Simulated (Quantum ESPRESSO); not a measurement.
**Parameter sweep on SrHfO₃ (Pm-3m, 5 atoms in the cell)**

```
CELL_PARAMETERS angstrom
      4.14121     0.00000     0.00000
      0.00000     4.14121     0.00000
      0.00000     0.00000     4.14121
ATOMIC_POSITIONS crystal
  Sr 0.50000 0.50000 0.50000
  Hf 0.00000 0.00000 0.00000
  O  0.00000 0.50000 0.00000
  O  0.50000 0.00000 0.00000
  O  0.00000 0.00000 0.50000
```

Base run A: Quantum ESPRESSO with LDA (PZ), GBRV 1.5 ultrasoft (LDA) pseudopotentials, self-consistent single point.

Its settings: ecutwfc = 40 Ry; ecutrho = 320 Ry; occupations = smearing; smearing = fermi-dirac; degauss = 0.0036749 Ry; potentials = {Sr: sr_lda_v1.uspp.F.UPF, Hf: hf_lda_v1.uspp.F.UPF, O: o_lda_v1.2.uspp.F.UPF}; K_POINTS = automatic 4 4 4 0 0 0; conv_thr = 1e-10 Ry; mixing_beta = 0.7.

The starting cell comes from a database of computed structures (which also holds hypothetical and non-ambient phases and stackings), without a prior relaxation at this level. Spin-orbit coupling is off. In the base run, with a pressure of about -9 GPa the cell is away from its equilibrium volume at this level.

ΔF is the free energy per atom less that of run A. 

Run A gave: pressure (GPa) -9.37; gap on the mesh (eV) 3.606.

Runs:
- B: lattice scaled by 0.97
- C: lattice scaled by 0.97; ecutwfc: 40 Ry → 24 Ry; ecutrho: 320 Ry → 192 Ry
- D: lattice scaled by 0.985
- E: lattice scaled by 0.985; ecutwfc: 40 Ry → 24 Ry; ecutrho: 320 Ry → 192 Ry
- F: lattice scaled by 1.015
- G: lattice scaled by 1.015; ecutwfc: 40 Ry → 24 Ry; ecutrho: 320 Ry → 192 Ry
- H: lattice scaled by 1.03
- I: lattice scaled by 1.03; ecutwfc: 40 Ry → 24 Ry; ecutrho: 320 Ry → 192 Ry
- J: ecutwfc: 40 Ry → 24 Ry; ecutrho: 320 Ry → 192 Ry

Task: What does run G change against A?

Result: The free energy rises by 644 meV/atom, the pressure goes from -9.37 to -46.27 GPa and the gap on the mesh goes from 3.606 to 3.485 eV.

Task: What does run D change against A?

Result: The free energy drops by 21.6 meV/atom, the pressure goes from -9.37 to -1.99 GPa and the gap on the mesh goes from 3.606 to 3.687 eV.

```csv
run,ΔF (meV/atom),pressure (GPa),gap on the mesh (eV)
A,0.00,-9.37,3.606
B,-11.2,7.18,3.761
C,595.0,-29.13,3.780
D,-21.6,-1.99,3.687
E,594.6,-37.06,3.679
F,49.1,-15.26,3.519
G,644.4,-46.27,3.485
H,121.6,-19.90,3.426
I,711.3,-49.30,3.454
J,588.3,-41.56,3.623
```
